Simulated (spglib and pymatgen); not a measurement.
## Cs2RbScCl6: one structure

An unreduced description of a crystal follows.

```yaml
crystal:
  lattice:
    - [-4.05535, 2.15760, -6.40748]
    - [-7.81884, -0.98402, -0.23308]
    - [-1.20328, 12.94373, -14.28123]
  atoms:
    - { symbol: Cl, position: [0.69707, 0.69871, 0.60679] }
    - { symbol: Cl, position: [0.69707, 0.25225, 0.60679] }
    - { symbol: Cl, position: [0.58999, 0.80579, 0.16033] }
    - { symbol: Cl, position: [0.25061, 0.69871, 0.60679] }
    - { symbol: Cl, position: [0.58999, 0.25225, 0.16033] }
    - { symbol: Cl, position: [0.03645, 0.80579, 0.16033] }
    - { symbol: Cs, position: [0.14353, 0.25225, 0.13356] }
    - { symbol: Cs, position: [0.14353, 0.25225, 0.63356] }
    - { symbol: Rb, position: [0.14353, 0.25225, 0.88356] }
    - { symbol: Sc, position: [0.14353, 0.25225, 0.38356] }
```

Task: Determine the space group and list the independent atoms.

Result: Cubic, point group m-3m, Pearson symbol cF40; the primitive cell holds 10 atoms. Sites, in one of the equivalent choices of origin:

Space group Fm-3m (No. 225); a = b = c = 11.1496 Å, α = β = γ = 90.00°

```csv
atom,site,symmetry,x,y,z
Cs,8c,-43m,0.2500,0.2500,0.2500
Rb,4b,m-3m,0.5000,0.5000,0.5000
Sc,4a,m-3m,0.0000,0.0000,0.0000
Cl,24e,4m.m,0.0000,0.0000,0.2232
```

Structure: Materials Project mp-1112120, relaxed with DFT. (spglib and pymatgen; tolerance 0.01 Å.)
